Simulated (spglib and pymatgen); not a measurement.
Consider the following.

```xyz
6
Lattice="3.0622 0.0000 0.0000 -1.5311 2.6519 0.0000 0.0000 0.0000 15.3228" Properties=species:S:1:pos:R:3 pbc="T T T"
Li     1.5311     0.8840     2.6012
Li     1.5311     0.8840    12.7216
Li     0.0000     0.0000     5.1082
Li     0.0000     0.0000    10.2147
Li     1.5311     0.8840     7.6614
Mg     0.0000     0.0000     0.0000
```

Question: Determine the space group and list the independent atoms.

Answer: Hexagonal, point group -6m2, Pearson symbol hP6; the primitive cell holds 6 atoms. Sites, in one of the equivalent choices of origin:

Space group P-6m2 (No. 187); a = 3.062 Å, b = 3.062 Å, c = 15.323 Å, α = 90.00°, β = 90.00°, γ = 120.00°

```json
[
 {"atom": "Li", "site": "2i", "symmetry": "3m.", "x": "0.6667", "y": "0.3333", "z": "0.1698"},
 {"atom": "Li", "site": "2g", "symmetry": "3m.", "x": "0.0000", "y": "0.0000", "z": "0.3334"},
 {"atom": "Li", "site": "1f", "symmetry": "-6m2", "x": "0.6667", "y": "0.3333", "z": "0.5000"},
 {"atom": "Mg", "site": "1a", "symmetry": "-6m2", "x": "0.0000", "y": "0.0000", "z": "0.0000"}
]
```

Structure: Materials Project mp-1094590, relaxed with DFT. Analysis: spglib and pymatgen, 0.01 Å.
